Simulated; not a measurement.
Unnamed-code run on a (101) slab of W (cut from a parent of space group no. 229; 6 atoms in the cell): self-consistent single point.

Method: PBEsol-D4, PAW files made with PBE (plane waves; the unnamed code).

```
CELL_PARAMETERS angstrom
      3.10533     0.00000     0.00000
      0.00000     4.39160     0.00000
      0.00000     0.00000    14.48350
ATOMIC_POSITIONS crystal
  W  0.00000 0.75000 0.34522
  W  0.50000 0.25000 0.34522
  W  0.00000 0.25000 0.50000
  W  0.50000 0.75000 0.50000
  W  0.00000 0.75000 0.65478
  W  0.50000 0.25000 0.65478
```

Reference input (self-consistent single point, DFT, PBE, plane waves, PAW files): basis.ecutwfc = 420 eV; kpoints.mp_grid.grid = 9 6 1; hamiltonian.xc = pbe; hamiltonian.pseudopotentials = {kind: paw} (the program's default PAW files); scf.occupations.method = fermi_dirac; scf.occupations.width = 0.05 eV. This run's input differs from it in these lines:

Input for the unnamed code:
```diff
@@ -19,3 +19,4 @@
 hamiltonian:
-  xc: pbe
+  xc: pbesol
+  dispersion: d4
   pseudopotentials:
```

Log, with long lists cut:

```
SCF iter   1: F=—  HF=-61543.773417 eV  |F-HF|=—  |Δ(HF+E_count)|=         —  Δρ=4.94e-2  dr2=1.72e1  ethr=3.10e-3  ⟨swp⟩=8.8  Hψ=4807  notcnv=0
all-band conjugate gradients solve this SCF's bands
preconditioner: auto → LDOS
SCF iter   2: F=—  HF=-61541.426904 eV  |F-HF|=—  |Δ(HF+E_count)|=    2.35e0  Δρ=2.75e-2  dr2=3.21e0  ethr=3.10e-3  ⟨swp⟩=4.2  Hψ=2621  notcnv=0  defer=14
   [... lines left out ...]
SCF iter   6: F=—  HF=-61540.788070 eV  |F-HF|=—  |Δ(HF+E_count)|=   8.28e-5  Δρ=1.47e-4  dr2=1.54e-4  ethr=1.39e-6  ⟨swp⟩=2.8  Hψ=1573  notcnv=0  defer=20
SCF iter   7: F=—  HF=-61540.788073 eV  |F-HF|=—  |Δ(HF+E_count)|=   2.45e-6  Δρ=4.83e-5  dr2=7.48e-6  ethr=1.83e-7  ⟨swp⟩=2.4  Hψ=1351  notcnv=0  defer=20
SCF iter   8: F=—  HF=-61540.787904 eV  |F-HF|=—  |Δ(HF+E_count)|=   1.69e-4  Δρ=9.72e-6  dr2=2.29e-7  ethr=8.91e-9  ⟨swp⟩=2.9  Hψ=1579  notcnv=0  defer=20
SCF iter   9: F=-61540.787905 eV  HF=-61540.787905 eV  |F-HF|=1.26e-8  |Δ(HF+E_count)|=   3.92e-7  Δρ=2.52e-6  dr2=1.88e-8  ethr=1.19e-10  ⟨swp⟩=14.4  Hψ=5021  notcnv=0
SCF 1 converged in 9 iterations: F = -61540.787905 eV  dr2 = 1.88e-8
Free energy (F): -61540.787905 eV
Internal energy: -61540.737703 eV  (E = F + TS)
E sigma→0 (E₀):  -61540.762804 eV
Entropy (-TS):   -0.050202 eV (-8.367 meV/atom)
Fermi energy:    8.170234 eV
--- Forces (eV/Å), atoms counted from 1 ---
  atom   1  W      0.00000000     0.00000000     0.46279286
  atom   2  W      0.00000000     0.00000000     0.46279286
  atom   3  W      0.00000000     0.00000000     0.00000000
  atom   4  W      0.00000000     0.00000000     0.00000000
  atom   5  W      0.00000000     0.00000000    -0.46279286
  atom   6  W      0.00000000     0.00000000    -0.46279286
--- Stress (GPa, compression-positive) ---
       -5.852977       0.000000       0.000000
        0.000000      -4.017320       0.000000
        0.000000       0.000000      -3.487609
  P = ⅓ Tr σ = -4.4526 GPa (-44.526 kbar)
  The stress holds the Pulay correction. Without it, at fixed plane waves, as pw.x and ABINIT print it: P = -4.4887 GPa
```

The run converged in 9 iterations. Against the reference run the largest force goes from 0.008 to 0.463 eV/Å.

The starting cell comes from a database of computed structures (which also holds hypothetical and non-ambient phases and stackings), without a prior relaxation at this level. The slab is cut from that crystal, and its faces are unrelaxed. Its lattice was rescaled in the plane by a random factor within 2.5 % of one. Spin-orbit coupling is off. Spin polarisation is off.
